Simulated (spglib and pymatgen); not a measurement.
Simulated powder pattern, Cu Kα, λ = 1.54184 Å (kinematic, ideal powder, no thermal factors, no anomalous dispersion; the 14 strongest lines at most, above 1 %, up to 2θ = 90°):

```csv
2θ (°),I/Imax (%)
13.93,17
13.97,84
19.79,11
28.05,10
31.44,100
31.50,50
40.13,36
40.16,40
40.20,18
49.58,17
49.65,33
51.93,14
51.95,27
59.93,16
```

Q: Pick the candidate that matches the pattern.
A) TaTiSe4, P2/m (No. 10), a = 6.1401 Å, b = 3.5379 Å, c = 6.3871 Å, α = γ = 90.00°, β = 90.11°
B) HfTiSe4, P2/m (No. 10), a = 6.3399 Å, b = 3.6774 Å, c = 6.3576 Å, α = γ = 90.00°, β = 90.06°
C) HfTiW4, F-43m (No. 216), a = b = c = 7.5616 Å, α = β = γ = 90.00°
D) Ti3(TeSe)2, C2/m (No. 12), a = 13.9548 Å, b = 3.7837 Å, c = 6.7772 Å, α = γ = 90.00°, β = 117.09°

A: B, HfTiSe4, P2/m (No. 10), a = 6.3399 Å, b = 3.6774 Å, c = 6.3576 Å, α = γ = 90.00°, β = 90.06°

Other candidates: Ti3(TeSe)2, DFT-relaxed, Materials Project mp-1217118; TaTiSe4, DFT-relaxed, Materials Project mp-1217829; HfTiW4, DFT-relaxed, Materials Project mp-1224182.

Structure: Materials Project mp-1224218, relaxed with DFT. (spglib and pymatgen; tolerance 0.01 Å.)
